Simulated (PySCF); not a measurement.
B3LYP has the VWN-RPA correlation part, as in Gaussian. 

Computed with B3LYP-D3(BJ)/def2-TZVPD (PySCF).

```python
import json, numpy as np
from pyscf import gto, dft
from fastk import lowrank_exchange
atoms = """
C     -1.212101    -0.119340     0.059820
C     -0.045982     0.523006     0.056698
C      1.220032    -0.208199    -0.093834
O      2.310619     0.312152    -0.102905
H     -2.155728     0.398615     0.168676
H     -1.253341    -1.197812    -0.048886
H      0.024551     1.599467     0.163192
H      1.111951    -1.307888    -0.202761
"""
def scf(charge, spin, dm0=None):
    mol = gto.M(atom=atoms, basis='def2-tzvpd', ecp={}, charge=charge, spin=spin, verbose=4, max_memory=3780)
    mf = dft.KS(mol, xc='b3lyp').density_fit(auxbasis="def2-universal-jkfit")
    mf.disp = 'd3bj'
    mf.grids.level = 3
    mf.conv_tol = 1e-8
    mf.max_cycle = 60
    mf.kernel(dm0)
    if not mf.converged:
        mf = mf.newton().run(mf.mo_coeff, mf.mo_occ).undo_soscf()
    return mf
mf = scf(0, 0)
lowrank_exchange(mf)  # same exchange matrices as the stock routine, built faster for response steps
e, occ = np.ravel(mf.mo_energy), np.ravel(mf.mo_occ)
ev = 27.211386245988
occupied, empty = np.sort(e[occ > 0]) * ev, np.sort(e[occ == 0]) * ev
print("highest occupied levels (eV):", np.round(occupied[-6:], 3))
print("lowest empty levels (eV):", np.round(empty[:6], 3))
res = dict(converged=bool(mf.converged), energy=mf.e_tot, dispersion=float(mf.get_dispersion()) if mf.do_disp() else 0.0, nlc=bool(mf.do_nlc()), nao=mf.mol.nao, cycles=mf.cycles,
           occupied=occupied[-8:].tolist(), empty=empty[:8].tolist(), dipole=mf.dip_moment().tolist(), s2=float(mf.spin_square()[0]),
           mulliken=mf.mulliken_pop(verbose=3)[1].tolist(), meta_lowdin=mf.mulliken_meta(verbose=3)[1].tolist())
mf.grids = dft.gen_grid.Grids(mf.mol).set(level=1).build()  # coarser grid for the response steps
res["stable_to_uks"] = bool(mf.stability(internal=False, external=True, return_status=True)[3])
for singlet, n in ((True, 6), (False, 3)):
    td = mf.TDA(); td.singlet = singlet; td.nstates = n; td.conv_tol = 1e-4; td.kernel(); td.analyze(verbose=3)
    res["singlets" if singlet else "triplets"] = dict(e=(td.e * ev).tolist(), converged=np.ravel(td.converged).tolist(), f=td.oscillator_strength().tolist() if singlet else None)
json.dump(res, open("result.json", "w"))
```

Output (fastk is a local helper that only speeds up exchange builds; the second block of atomic charges is the meta-Löwdin one):

```
nuclear repulsion = 103.304355339045
number of shells = 73
number of NR pGTOs = 255
number of NR cGTOs = 187
basis = def2-tzvpd
ecp = {}

******** <class 'pyscf.df.df_jk.DFRKS'> ********
method = DFRKS
initial guess = minao
damping factor = 0
level_shift factor = 0
DIIS = <class 'pyscf.scf.diis.CDIIS'>
diis_start_cycle = 1
diis_space = 8
diis_damp = 0
SCF conv_tol = 1e-08
SCF conv_tol_grad = None
SCF max_cycles = 60
direct_scf = False
XC library pyscf.dft.libxc version 7.1.2
    S. Lehtola, C. Steigemann, M. J. T. Oliveira, and M. A. L. Marques,  SoftwareX 7, 1–5 (2018)
XC functionals = b3lyp
    P. J. Stephens, F. J. Devlin, C. F. Chabalowski, and M. J. Frisch,  J. Phys. Chem. 98, 11623 (1994)
radial grids:
    Treutler-Ahlrichs [JCP 102, 346 (1995); DOI:10.1063/1.469408] (M4) radial grids

becke partition: Becke, JCP 88, 2547 (1988); DOI:10.1063/1.454033
grids dens level: 3
symmetrized grids: False
small_rho_cutoff = 0
Initial guess from minao.
tot grids = 95672
******** <class 'pyscf.df.df.DF'> ********
auxbasis = def2-universal-jkfit
Calc dispersion correction with DFTD3.
Parameters: xc=b3lyp, version=d3bj, atm=False
init E= -192.377591822757
  HOMO = -0.335803083973757  LUMO = -0.147256293538796  gap/eV = 5.13062
cycle= 1 E= -191.873453356542  delta_E= 0.504  |g|= 0.813  |ddm|= 2.41
  HOMO = -0.0902690429071775  LUMO = -0.0304658329819816  gap/eV = 1.62733
cycle= 2 E= -191.24580328343  delta_E= 0.628  |g|= 1.91  |ddm|= 3.55
  HOMO = -0.269119431039922  LUMO = -0.0712763095887645  gap/eV = 5.38359
cycle= 3 E= -191.996565198461  delta_E= -0.751  |g|= 0.171  |ddm|= 3.14
  HOMO = -0.269074031482027  LUMO = -0.0897180632339953  gap/eV = 4.88052
cycle= 4 E= -192.002131678455  delta_E= -0.00557  |g|= 0.096  |ddm|= 0.274
  HOMO = -0.273076969669123  LUMO = -0.0826786707839027  gap/eV = 5.18100
cycle= 5 E= -192.004300545214  delta_E= -0.00217  |g|= 0.0288  |ddm|= 0.11
  HOMO = -0.270740821171596  LUMO = -0.0808838251649071  gap/eV = 5.16627
cycle= 6 E= -192.004490609284  delta_E= -0.00019  |g|= 0.00859  |ddm|= 0.0281
  HOMO = -0.271304216291924  LUMO = -0.0808470814552145  gap/eV = 5.18260
cycle= 7 E= -192.004508774113  delta_E= -1.82e-05  |g|= 0.00209  |ddm|= 0.0113
  HOMO = -0.271661179044507  LUMO = -0.0809994626759796  gap/eV = 5.18817
cycle= 8 E= -192.004509721381  delta_E= -9.47e-07  |g|= 0.00055  |ddm|= 0.00265
  HOMO = -0.271665937417723  LUMO = -0.0809640572056587  gap/eV = 5.18926
cycle= 9 E= -192.004509781894  delta_E= -6.05e-08  |g|= 7.51e-05  |ddm|= 0.000551
  HOMO = -0.271671931603763  LUMO = -0.0809677753876663  gap/eV = 5.18932
cycle= 10 E= -192.004509783122  delta_E= -1.23e-09  |g|= 1.9e-05  |ddm|= 0.000196
  HOMO = -0.271674749046333  LUMO = -0.0809663425573106  gap/eV = 5.18944
Extra cycle  E= -192.004509783032  delta_E= 8.95e-11  |g|= 2.93e-05  |ddm|= 7.13e-05
converged SCF energy = -192.004509783032
highest occupied levels (eV): [-13.277 -11.789 -11.248 -11.005  -8.391  -7.393]
lowest empty levels (eV): [-2.203  0.124  0.555  0.56   0.833  1.924]
Calc dispersion correction with DFTD3.
Parameters: xc=b3lyp, version=d3bj, atm=False
Dipole moment(X, Y, Z, Debye): -3.30737, -0.80013,  0.10926
 ** Mulliken atomic charges  **
charge of    0C =     -0.66826
charge of    1C =      0.11104
charge of    2C =     -0.02802
charge of    3O =     -0.44254
charge of    4H =      0.23886
charge of    5H =      0.22421
charge of    6H =      0.29639
charge of    7H =      0.26833
 ** Mulliken atomic charges  **
charge of    0C =     -0.19417
charge of    1C =     -0.13825
charge of    2C =      0.27479
charge of    3O =     -0.39295
charge of    4H =      0.13343
charge of    5H =      0.12414
charge of    6H =      0.12974
charge of    7H =      0.06328
tot grids = 30608
rhf_real2complex: lowest eigs of H = [0.12466949 0.17855993 0.23789295]
<class 'pyscf.df.df_jk.DFRKS'> wavefunction is stable in the real -> complex stability analysis
rhf_external: lowest eigs of H = [0.08473964 0.09839982 0.15944739]
<class 'pyscf.df.df_jk.DFRKS'> wavefunction is stable in the RHF/RKS -> UHF/UKS stability analysis

******** <class 'pyscf.tdscf.rks.TDA'> for <class 'pyscf.df.df_jk.DFRKS'> ********
nstates = 6 singlet
deg_eia_thresh = 1.000e-03
wfnsym = None
conv_tol = 0.0001
eigh lindep = 1e-12
eigh level_shift = 0
eigh max_cycle = 100

Excitation energies (eV)
[3.61925122 6.5422552  6.56661854 6.89817615 7.12483985 7.3215925 ]

** Singlet excitation energies and oscillator strengths **
Excited State   1:      3.61925 eV    342.57 nm  f=0.0002
Excited State   2:      6.54226 eV    189.51 nm  f=0.2885
Excited State   3:      6.56662 eV    188.81 nm  f=0.0006
Excited State   4:      6.89818 eV    179.73 nm  f=0.2292
Excited State   5:      7.12484 eV    174.02 nm  f=0.0856
Excited State   6:      7.32159 eV    169.34 nm  f=0.0241

******** <class 'pyscf.tdscf.rks.TDA'> for <class 'pyscf.df.df_jk.DFRKS'> ********
nstates = 3 triplet
deg_eia_thresh = 1.000e-03
wfnsym = None
conv_tol = 0.0001
eigh lindep = 1e-12
eigh level_shift = 0
eigh max_cycle = 100

Excitation energies (eV)
[3.08953599 3.73949006 6.02637188]

** Triplet excitation energies and oscillator strengths **
Excited State   1:      3.08954 eV    401.30 nm  f=0.0000
Excited State   2:      3.73949 eV    331.55 nm  f=0.0000
Excited State   3:      6.02637 eV    205.74 nm  f=0.0000
```

Cost: about 90 core-seconds (a rough figure).
